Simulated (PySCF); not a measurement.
Gas-phase reaction: 2 HBO2 + B2H6 → 4 BH2 + 2 O2

Energies from PySCF, thermal terms from the rigid-rotor harmonic-oscillator model, ideal gas at 1 bar. S°(298 K) at PBE0/def2-TZVP differs from the NASA 1993 table for BH2 (+14 J/mol/K); whether the harmonic model or the table's entry is off was not settled. † marks an energy on the PBE0/def2-TZVP geometry and frequencies; other levels use their own. 6-31G* has spherical d functions here. Open shells (unrestricted): BH2 (multiplicity 2), O2 (multiplicity 3); the rest are closed-shell singlets. The harmonic model lacks anharmonicity and excited electronic states, which grow with temperature; levels with a mode under 35 cm⁻¹ are left out.

| level | ΔE electronic, kJ | ΔH°(298 K), kJ | ΔS°(298 K), J/K | ΔG°(1800 K), kJ |
|---|---|---|---|---|
| BLYP/def2-TZVP† | 2286 | 2208 | 468 | 1352 |
| HF/6-31G* | 1927 | 1846 | 472 | 978 |
| M06-2X/def2-TZVP† | 2400 | 2322 | 468 | 1465 |
| PBE/def2-TZVP† | 2340 | 2262 | 468 | 1405 |
| PBE0/def2-QZVP† | 2348 | 2270 | 468 | 1414 |
| PBE0/def2-SVP† | 2355 | 2277 | 468 | 1421 |
| r2SCAN/def2-TZVP† | 2303 | 2225 | 468 | 1369 |
| LDA/def2-TZVP† | 2617 | 2539 | 468 | 1683 |
ΔH° is lowest at HF/6-31G* and highest at LDA/def2-TZVP†. No reference value is set beside these.
